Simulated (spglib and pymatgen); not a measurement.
## CaSiBO$_{5}$ structure problem

Space group P2₁/c (No. 14); a = 4.897 Å, b = 7.643 Å, c = 9.523 Å, α = γ = 90.00°, β = 91.36°

```tsv
atom	site	symmetry	x	y	z
Ca	4e	1	0.0025	0.3869	0.1690
Si	4e	1	0.5279	0.2418	0.4162
B	4e	1	0.4337	0.0942	0.1700
O	4e	1	0.2355	0.6034	0.0481
O	4e	1	0.3501	0.2076	0.0528
O	4e	1	0.3064	0.1648	0.2982
O	4e	1	0.3321	0.9173	0.1496
O	4e	1	0.7351	0.1009	0.1916
```

Primitive lattice vectors (Å):
```
 4.8973   0.0000   0.0000
 0.0000   7.6431   0.0000
-0.2260   0.0000   9.5208
```

**Question.** Give the reciprocal lattice vectors (with 2π) and the volume of the Brillouin zone.

**Answer.** rows in 1/Å:
```
1.2830  0.0000  0.0305
0.0000  0.8221  0.0000
0.0000  0.0000  0.6599
```

Zone volume 0.6960 Å⁻³.

**Question.** Reduce the Γ-centred 5×3×3 Monkhorst–Pack mesh by symmetry and time reversal: how many points are left?

**Answer.** 16 of 45.

Coordinates from mp-732197 of the Materials Project (computed, not measured). (spglib and pymatgen; tolerance 0.01 Å.)
